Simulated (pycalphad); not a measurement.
An equivalent pycalphad script:

```python
from pycalphad import Database, equilibrium, calculate, variables as v
import numpy as np
db = Database('COST507.tdb')
comps = ['SN', 'ZN', 'VA']
phases = ['BCT_A5', 'HCP_ZN', 'LIQUID']
eq = equilibrium(db, comps, phases, {v.X('ZN'): 0.01, v.T: np.arange(650, 299, -10), v.P: 101325, v.N: 1}, output=['HM', 'SM'])
```

All values are pycalphad results on the COST 507 light-alloy database (1999) (1 atm), not direct measurements. The database dates from 1999; later assessments differ in places, in temperatures and in the compounds included. Phase fractions are per mole of atoms.

Results at three of the temperatures:

```
T = 570.00 K, P = 101325 Pa, N = 1 mol of atoms
G = -32970 J/mol, H = 14993 J/mol, S = 84.15 J/(mol K)  (SER reference)
chemical potentials (J/mol): Sn -32889, Zn -40929
phase             fraction      x(Sn)      x(Zn)
LIQUID              1.0000     0.9900     0.0100
```

```
T = 550.00 K, P = 101325 Pa, N = 1 mol of atoms
G = -31297 J/mol, H = 14414 J/mol, S = 83.11 J/(mol K)  (SER reference)
chemical potentials (J/mol): Sn -31223, Zn -38656
phase             fraction      x(Sn)      x(Zn)
LIQUID              1.0000     0.9900     0.0100
```

```
T = 520.00 K, P = 101325 Pa, N = 1 mol of atoms
G = -28828 J/mol, H = 13538 J/mol, S = 81.47 J/(mol K)  (SER reference)
chemical potentials (J/mol): Sn -28763, Zn -35272
phase             fraction      x(Sn)      x(Zn)
LIQUID              1.0000     0.9900     0.0100
```

Changes of the phase set, refined by bisection:

| T (K) | phases above | phases below |
|---|---|---|
| 502.2 | liquid | bct (Sn) + liquid |
| 471.7 | bct (Sn) + liquid | bct (Sn) + hcp (Zn) |
